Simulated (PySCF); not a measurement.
Gas-phase reaction: 4 SiH3 + 3 N2H2 → 4 HSiNH2 + 2 NH3

Energies from PySCF, thermal terms from the rigid-rotor harmonic-oscillator model, ideal gas at 1 bar. † marks an energy on the PBE0/def2-TZVP geometry and frequencies. Open shells (unrestricted): SiH3 (multiplicity 2); the rest are closed-shell singlets. B3LYP is the form with VWN-RPA correlation. HSiNH2: computed as isolated molecules; such fragments, hydroxides, amides, oligomers or adducts are transient or little studied in the gas. The harmonic model lacks anharmonicity and excited electronic states, which grow with temperature; levels with a mode under 35 cm⁻¹ are left out. Internal rotation in HSiNH2 is treated as a harmonic vibration of one conformer, which makes the entropy rough.

| level | ΔE electronic, kJ | ΔH°(298 K), kJ | ΔS°(298 K), J/K | ΔG°(1600 K), kJ |
|---|---|---|---|---|
| B3LYP/def2-TZVP† | -1055 | -976 | -156 | -734 |
| r2SCAN/def2-TZVP† | -1016 | -937 | -156 | -694 |
| LDA/def2-TZVP† | -1182 | -1104 | -156 | -861 |
| ωB97M-V/def2-TZVP† | -1135 | -1056 | -156 | -814 |
| ωB97X-V/def2-TZVP† | -1056 | -977 | -156 | -735 |
ΔH° is lowest at LDA/def2-TZVP† and highest at r2SCAN/def2-TZVP†. No reference value is set beside these.
